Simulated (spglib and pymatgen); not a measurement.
# Y₆NiBr₁₀ structure problem

Space group P-1 (No. 2); a = 7.2605 Å, b = 9.0544 Å, c = 9.0805 Å, α = 108.19°, β = 97.09°, γ = 105.59°

```csv
atom,site,symmetry,x,y,z
Y,2i,1,0.1227,0.0443,0.7541
Y,2i,1,0.9718,0.2970,0.0934
Y,2i,1,0.3583,0.1345,0.1772
Ni,1a,-1,0.0000,0.0000,0.0000
Br,2i,1,0.3596,0.4601,0.2749
Br,2i,1,0.2580,0.0864,0.4632
Br,2i,1,0.0869,0.3721,0.8223
Br,2i,1,0.4511,0.8183,0.0875
Br,2i,1,0.7858,0.2612,0.3525
```

**Question.** Which reflections appear in the electron diffraction pattern down [1 -1 0]?

**Answer.** one of each Friedel pair, out to 0.62 1/Å (kinematic intensities, thin crystal, no double diffraction; above 0.5 % of the strongest):

```
hkl     g (1/Å)  d (Å)  I (%)
------  -------  -----  -----
001       0.119  8.403     12
1 1 -1    0.210  4.761    4.7
110       0.220  4.544    1.0
002       0.238  4.201    5.7
1 1 -2    0.261  3.831    3.3
1 1 -3    0.347  2.881    100
003       0.357  2.801    2.9
112       0.377  2.653    2.7
2 2 -1    0.413  2.419    3.9
2 2 -2    0.420  2.381    1.4
1 1 -4    0.448  2.230    2.7
221       0.495  2.021    0.6
1 1 -5    0.557  1.796    0.9
222       0.570  1.756    0.5
2 2 -5    0.602  1.660    0.7
3 3 -2    0.618  1.619    1.0
```

Coordinates from mp-1188648 of the Materials Project (computed, not measured). (spglib and pymatgen; tolerance 0.01 Å.)
